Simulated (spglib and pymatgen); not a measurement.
Simulated powder pattern, Fe Kα, λ = 1.93735 Å (kinematic, ideal powder, no thermal factors, no anomalous dispersion; the 14 strongest lines at most, above 1 %, up to 2θ = 90°):

| 2θ (°) | I/Imax (%) |
|---|---|
| 22.64 | 100 |
| 30.36 | 51 |
| 32.23 | 11 |
| 34.48 | 12 |
| 44.87 | 66 |
| 46.23 | 18 |
| 52.07 | 15 |
| 52.74 | 7.8 |
| 56.32 | 24 |
| 58.10 | 14 |
| 66.39 | 11 |
| 72.71 | 8.0 |
| 75.74 | 11 |
| 77.28 | 8.3 |

Q: Which structure gives this pattern?
A. Ca(BH4)2, P4₂/m (No. 84), a = b = 6.9789 Å, c = 4.3620 Å, α = β = γ = 90.00°
B. Ca(BH4)2, Fdd2 (No. 43), a = 7.6815 Å, b = 13.1081 Å, c = 8.7069 Å, α = β = γ = 90.00°
C. Ca(BH4)2, Fddd, origin choice 1 (No. 70), a = 7.5024 Å, b = 8.7897 Å, c = 13.1781 Å, α = β = γ = 90.00°

A: A, Ca(BH4)2, P4₂/m (No. 84), a = b = 6.9789 Å, c = 4.3620 Å, α = β = γ = 90.00°

Other candidates: Ca(BH4)2, DFT-relaxed, Materials Project mp-1190619; Ca(BH4)2, DFT-relaxed, Materials Project mp-1191021.

Coordinates from mp-1181812 of the Materials Project (computed, not measured). Worked out with spglib and pymatgen to 0.01 Å.
